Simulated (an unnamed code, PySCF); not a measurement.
Dissociation curve of BH, singlet.

- CASSCF(4,5)/cc-pVTZ (unnamed code)
- UCCSDT(Q) = CCSDT(Q) on UHF/cc-pVTZ, frozen core in the unnamed code
- RHF/cc-pVTZ (PySCF)

Total energies in hartree (comparable only within one method and basis):

```tsv
R / Å	CASSCF(4,5)	UCCSDT(Q)	RHF
0.98	-25.14617	-25.19474	-25.09511
1.05	-25.16674	-25.21441	-25.11456
1.12	-25.17860	-25.22543	-25.12520
1.17	-25.18318	-25.22943	-25.12883
1.21	-25.18505	-25.23086	-25.12992
1.24	-25.18560	-25.23109	-25.12985
1.26	-25.18561	-25.23090	-25.12945
1.32	-25.18428	-25.22898	-25.12682
1.37	-25.18190	-25.22614	-25.12332
1.45	-25.17643	-25.21999	-25.11595
1.55	-25.16779	-25.21055	-25.10478
1.66	-25.15715	-25.19911	-25.09118
1.86	-25.13745	-25.17809	-25.06558
2.07	-25.11856	-25.15799	-25.03978
2.22	-25.10683	-25.14554	-25.02263
2.49	-25.08991	-25.12761	-24.99481
2.74	-25.07891	-25.11600	-24.97243
3.05	-25.07052	—	-24.94875
3.36	-25.06615	—	-24.92897
3.77	—	—	-24.90774
4.41	—	—	-24.88323
5.02	—	—	-24.86705
```

Dashes: no converged value, or the column stops at the first point that the program doubted or that broke a chosen test of continuity, which isn't proof of a fault.

The unrestricted determinant behind UCCSDT(Q) is spin-contaminated at 0.98 to 5.02 Å (<S²> up to 1.0, against 0.00 for a pure singlet). The restricted form behind RHF keeps the bonding electrons paired and can't separate into open-shell fragments.
